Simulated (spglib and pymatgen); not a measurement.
Total pair distribution g(r) of the ideal crystal, all pairs weighted alike, broadened by a Gaussian of σ = 0.08 Å:

```json
[
 {"r (Å)": "1.2", "g(r)": "0.00"},
 {"r (Å)": "1.3", "g(r)": "0.07"},
 {"r (Å)": "1.4", "g(r)": "0.62"},
 {"r (Å)": "1.5", "g(r)": "1.10"},
 {"r (Å)": "1.6", "g(r)": "0.41"},
 {"r (Å)": "1.7", "g(r)": "0.03"},
 {"r (Å)": "1.8", "g(r)": "0.01"},
 {"r (Å)": "1.9", "g(r)": "0.38"},
 {"r (Å)": "2.0", "g(r)": "2.42"},
 {"r (Å)": "2.1", "g(r)": "3.21"},
 {"r (Å)": "2.2", "g(r)": "0.90"},
 {"r (Å)": "2.3", "g(r)": "0.05"},
 {"r (Å)": "2.4", "g(r)": "0.00"},
 {"r (Å)": "2.5", "g(r)": "0.00"},
 {"r (Å)": "2.6", "g(r)": "0.01"},
 {"r (Å)": "2.7", "g(r)": "0.28"},
 {"r (Å)": "2.8", "g(r)": "2.12"},
 {"r (Å)": "2.9", "g(r)": "4.25"},
 {"r (Å)": "3.0", "g(r)": "2.98"},
 {"r (Å)": "3.1", "g(r)": "0.79"},
 {"r (Å)": "3.2", "g(r)": "0.11"},
 {"r (Å)": "3.3", "g(r)": "0.61"},
 {"r (Å)": "3.4", "g(r)": "1.66"},
 {"r (Å)": "3.5", "g(r)": "0.97"},
 {"r (Å)": "3.6", "g(r)": "0.12"},
 {"r (Å)": "3.7", "g(r)": "0.00"},
 {"r (Å)": "3.8", "g(r)": "0.06"},
 {"r (Å)": "3.9", "g(r)": "0.59"},
 {"r (Å)": "4.0", "g(r)": "1.76"},
 {"r (Å)": "4.1", "g(r)": "2.23"},
 {"r (Å)": "4.2", "g(r)": "1.36"},
 {"r (Å)": "4.3", "g(r)": "0.31"},
 {"r (Å)": "4.4", "g(r)": "0.44"},
 {"r (Å)": "4.5", "g(r)": "0.73"},
 {"r (Å)": "4.6", "g(r)": "0.29"},
 {"r (Å)": "4.7", "g(r)": "0.61"},
 {"r (Å)": "4.8", "g(r)": "2.41"},
 {"r (Å)": "4.9", "g(r)": "2.39"},
 {"r (Å)": "5.0", "g(r)": "0.65"},
 {"r (Å)": "5.1", "g(r)": "0.22"},
 {"r (Å)": "5.2", "g(r)": "0.87"},
 {"r (Å)": "5.3", "g(r)": "0.91"},
 {"r (Å)": "5.4", "g(r)": "0.24"},
 {"r (Å)": "5.5", "g(r)": "0.63"},
 {"r (Å)": "5.6", "g(r)": "2.22"},
 {"r (Å)": "5.7", "g(r)": "1.98"},
 {"r (Å)": "5.8", "g(r)": "0.97"},
 {"r (Å)": "5.9", "g(r)": "1.41"},
 {"r (Å)": "6.0", "g(r)": "1.31"}
]
```

Problem. Which structure gives this pair distribution?
A. MgO2, Pa-3 (No. 205), a = b = c = 4.8286 Å, α = β = γ = 90.00°
B. ZrO2, Pbca (No. 61), a = 5.0981 Å, b = 10.0931 Å, c = 5.2714 Å, α = β = γ = 90.00°
C. TiO2, Pbca (No. 61), a = 5.1491 Å, b = 9.1942 Å, c = 5.4591 Å, α = β = γ = 90.00°
D. NbO2, I4₁/a, origin choice 1 (No. 88), a = b = 9.7758 Å, c = 6.0404 Å, α = β = γ = 90.00°

Solution. A, MgO2, Pa-3 (No. 205), a = b = c = 4.8286 Å, α = β = γ = 90.00°

Other candidates: TiO2, DFT-relaxed, Materials Project mp-1840; ZrO2, DFT-relaxed, Materials Project mp-1190186; NbO2, DFT-relaxed, Materials Project mp-557057.

The structure is the DFT-relaxed one (GGA, GGA+U or r2SCAN) of Materials Project entry mp-2589. By spglib and pymatgen, symprec 0.01 Å.
